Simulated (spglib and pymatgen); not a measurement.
# BaGe2S5: one structure

A powder of BaGe2S5 is cubic.

Simulated powder pattern, Cu Kα1, λ = 1.54056 Å (kinematic, ideal powder, no thermal factors, no anomalous dispersion; the 18 strongest lines at most, above 1 %, up to 2θ = 90°):

```json
[
 {"2θ (°)": "16.60", "I/Imax (%)": "21"},
 {"2θ (°)": "19.49", "I/Imax (%)": "70"},
 {"2θ (°)": "23.56", "I/Imax (%)": "62"},
 {"2θ (°)": "25.71", "I/Imax (%)": "100"},
 {"2θ (°)": "28.96", "I/Imax (%)": "26"},
 {"2θ (°)": "30.76", "I/Imax (%)": "16"},
 {"2θ (°)": "33.56", "I/Imax (%)": "56"},
 {"2θ (°)": "35.66", "I/Imax (%)": "48"},
 {"2θ (°)": "39.58", "I/Imax (%)": "31"},
 {"2θ (°)": "41.42", "I/Imax (%)": "20"},
 {"2θ (°)": "46.16", "I/Imax (%)": "22"},
 {"2θ (°)": "49.39", "I/Imax (%)": "17"},
 {"2θ (°)": "51.33", "I/Imax (%)": "46"},
 {"2θ (°)": "52.46", "I/Imax (%)": "28"},
 {"2θ (°)": "52.84", "I/Imax (%)": "14"},
 {"2θ (°)": "55.78", "I/Imax (%)": "25"},
 {"2θ (°)": "64.07", "I/Imax (%)": "34"},
 {"2θ (°)": "75.54", "I/Imax (%)": "14"}
]
```

Q: Index the lines and give the lattice centring and cell parameters.

A: Centring F, a = 15.092 Å, b = 15.092 Å, c = 15.092 Å, α = 90.00°, β = 90.00°, γ = 90.00°. Lines: 16.60° (220), 19.49° (311), 23.56° (400), 25.71° (331), 28.96° (422), 30.76° (511)+(333), 33.56° (440), 35.66° (442), 39.58° (622), 41.42° (444), 46.16° (731)+(553), 49.39° (733), 51.33° (660)+(822), 52.46° (751)+(555), 52.84° (662), 55.78° (842), 64.07° (10 2 2)+(666), 75.54° (884)+(12 0 0). The structure behind the pattern has space group Fd-3m, origin choice 1 (No. 227); the lines alone need not fix it.

Structure: Materials Project mp-28710, relaxed with DFT. By spglib and pymatgen, symprec 0.01 Å.
